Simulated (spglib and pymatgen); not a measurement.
```cif
data_B24Co84V8
_chemical_formula_sum 'V8 Co84 B24'
_space_group_name_H-M_alt 'Fm-3m'
_space_group_IT_number 225
_space_group_name_Hall '-F 4 2 3'
_cell_length_a 10.41089
_cell_length_b 10.41089
_cell_length_c 10.41089
_cell_angle_alpha 90.000
_cell_angle_beta 90.000
_cell_angle_gamma 90.000
loop_
_atom_site_label
_atom_site_type_symbol
_atom_site_symmetry_multiplicity
_atom_site_Wyckoff_symbol
_atom_site_fract_x
_atom_site_fract_y
_atom_site_fract_z
_atom_site_occupancy
V1 V 8 c 0.25000 0.25000 0.25000 1
Co1 Co 4 a 0.00000 0.00000 0.00000 1
Co2 Co 32 f 0.38035 0.38035 0.38035 1
Co3 Co 48 h 0.00000 0.16905 0.16905 1
B1 B 24 e 0.00000 0.00000 0.27485 1
```

Task: Which lines does a powder of this crystal give with Cu Kα radiation (λ = 1.54184 Å)?

Result: Simulated powder pattern, Cu Kα, λ = 1.54184 Å (kinematic, ideal powder, no thermal factors, no anomalous dispersion; the 30 strongest lines at most, above 1 %, up to 2θ = 90°):

| 2θ (°) | d (Å) | I/Imax (%) | hkl |
|---|---|---|---|
| 14.74 | 6.011 | 1.5 | (111) |
| 24.18 | 3.681 | 1.0 | (220) |
| 28.43 | 3.139 | 1.8 | (311) |
| 29.73 | 3.005 | 3.0 | (222) |
| 34.46 | 2.603 | 7.2 | (400) |
| 37.66 | 2.388 | 1.4 | (331) |
| 38.68 | 2.328 | 18 | (420) |
| 42.54 | 2.125 | 25 | (422) |
| 45.26 | 2.004 | 100 | (333)+(511) |
| 49.53 | 1.840 | 19 | (440) |
| 51.96 | 1.760 | 26 | (531) |
| 52.76 | 1.735 | 15 | (600)+(442) |
| 55.85 | 1.646 | 1.8 | (620) |
| 58.10 | 1.588 | 3.3 | (533) |
| 58.84 | 1.570 | 5.8 | (622) |
| 72.65 | 1.301 | 4.0 | (800) |
| 75.27 | 1.263 | 4.6 | (644)+(820) |
| 77.85 | 1.227 | 19 | (660)+(822) |
| 79.78 | 1.202 | 13 | (751)+(555) |
| 82.95 | 1.164 | 6.5 | (840) |
| 84.85 | 1.143 | 6.9 | (911)+(753) |
| 85.48 | 1.136 | 1.0 | (842) |
| 89.88 | 1.091 | 3.2 | (931) |

The structure is the DFT-relaxed one (GGA, GGA+U or r2SCAN) of Materials Project entry mp-1193908. Worked out with spglib and pymatgen to 0.01 Å.
